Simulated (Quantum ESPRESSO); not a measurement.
K$_{2}$NaSbF$_{6}$, space group Fm-3m (No. 225):

```
K2NaF6Sb
1.0
    0.00000     4.47544     4.47544
    4.47544     0.00000     4.47544
    4.47544     4.47544     0.00000
K Na Sb F
2 1 1 6
Cartesian
  6.71315   6.71315   6.71315
  2.23772   2.23772   2.23772
  4.47543   4.47543   4.47543
  0.00000   0.00000   0.00000
  2.19726   4.47543   4.47544
  6.75361   4.47543   4.47543
  4.47543   2.19726   4.47544
  4.47543   6.75361   4.47544
  4.47543   4.47543   2.19726
  4.47543   4.47543   6.75361
```
Geometry: a computed entry of the Materials Project; it was not checked against measured cells. It is K2NaSbF6 in Fm-3m; whether this form has been observed was not checked. Stability against distortions was not tested.

| site | Wyckoff letter | site symmetry |
|---|---|---|
| K | c | -43m |
| Na | b | m-3m |
| Sb | a | m-3m |
| F | e | 4mm |

Cores are frozen. Against all-electron runs on small test molecules, this scheme's |Vzz| missed by −6 to +4 % (−29 % in KF) on F.

**Question.** Where does symmetry force the field gradient to vanish or to be axial, and what does PBE PAW (JTH datasets; density from pw.x of a modified build of Quantum ESPRESSO, gradients reconstructed from it by a script) give?

**Answer.** 
| site | by symmetry | Vzz (a.u.) | η_Q |
|---|---|---|---|
| K | vanishes (cubic site) | 0 | – |
| Na | vanishes (cubic site) | 0 | – |
| Sb | vanishes (cubic site) | 0 | – |
| F | axial, η = 0 (an axis of order 3 or more) | 0.488 | 0.00 |
